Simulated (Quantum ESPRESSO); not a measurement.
```yaml
crystal:
  lattice:
    - [2.06613, 1.19288, 7.64794]
    - [-2.06613, 1.19288, 7.64794]
    - [0.00000, -2.38576, 7.64794]
  atoms:
    - { symbol: Ba, position: [0.23145, 0.23145, 0.23145] }
    - { symbol: Ba, position: [0.76855, 0.76855, 0.76855] }
    - { symbol: N, position: [0.50000, 0.50000, 0.50000] }
    - { symbol: Cl, position: [0.00000, 0.00000, 0.00000] }
```
Geometry: a computed entry of the Materials Project; it was not checked against measured cells. It is Ba2NCl in R-3m; whether this form has been observed was not checked. Stability against distortions was not tested.

A lattice sum over point charges, one formal value an element (Ba +2, N -3, Cl -1), with no Sternheimer factor, costs far less than a self-consistent run. Taken along the main axis of each site's self-consistent tensor, it gives:

```
site             V along that axis, point charges (a.u.)
---------------  ---------------------------------------
Ba (atoms 1, 2)                                    0.004
N (atom 3)                                         0.005
Cl (atom 4)                                        0.007
```

Problem. How do the values of the PAW reconstruction of the field gradient on a scalar-relativistic PBE ground state (a modified build of Quantum ESPRESSO, JTH datasets) compare?

Solution. 
```csv
site,"Vzz, PAW (a.u.)",PAW over point charges
Ba,0.030,7.5
N,0.071,15
Cl,0.169,25
```
  Cores are frozen. Against all-electron runs on small test molecules, this scheme's |Vzz| missed by under 1 % on N, −3 to −9 % on Cl. Ba had no test against all-electron runs. Spin–orbit coupling is left out, a limit on Ba.
